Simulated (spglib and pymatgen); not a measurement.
## Pr₂ScSi₂: one structure

A powder of Pr₂ScSi₂ is tetragonal.

Simulated powder pattern, Ag Kα, λ = 0.560885 Å (kinematic, ideal powder, no thermal factors, no anomalous dispersion; the 18 strongest lines at most, above 1 %, up to 2θ = 30°):

| 2θ (°) | I/Imax (%) |
|---|---|
| 7.18 | 23 |
| 8.67 | 14 |
| 9.69 | 39 |
| 11.26 | 53 |
| 12.07 | 100 |
| 12.27 | 9.7 |
| 13.72 | 23 |
| 14.38 | 20 |
| 17.37 | 17 |
| 17.92 | 19 |
| 18.45 | 8.5 |
| 19.33 | 28 |
| 19.82 | 19 |
| 19.93 | 16 |
| 23.05 | 18 |
| 23.47 | 8.5 |
| 23.76 | 15 |
| 28.24 | 8.7 |

Index the lines and give the lattice centring and cell parameters.

Centring P, a = b = 7.423 Å, c = 4.481 Å, α = β = γ = 90.00°. Lines: 7.18° (001), 8.67° (200), 9.69° (210), 11.26° (201), 12.07° (211), 12.27° (220), 13.72° (310), 14.38° (002), 17.37° (212), 17.92° (410), 18.45° (330), 19.33° (411), 19.82° (331), 19.93° (312), 23.05° (412), 23.47° (332), 23.76° (213), 28.24° (413). The structure behind the pattern has space group P4/mbm (No. 127); the lines alone need not fix it.

Structure: Materials Project mp-1205499, relaxed with DFT. Analysis: spglib and pymatgen, 0.01 Å.
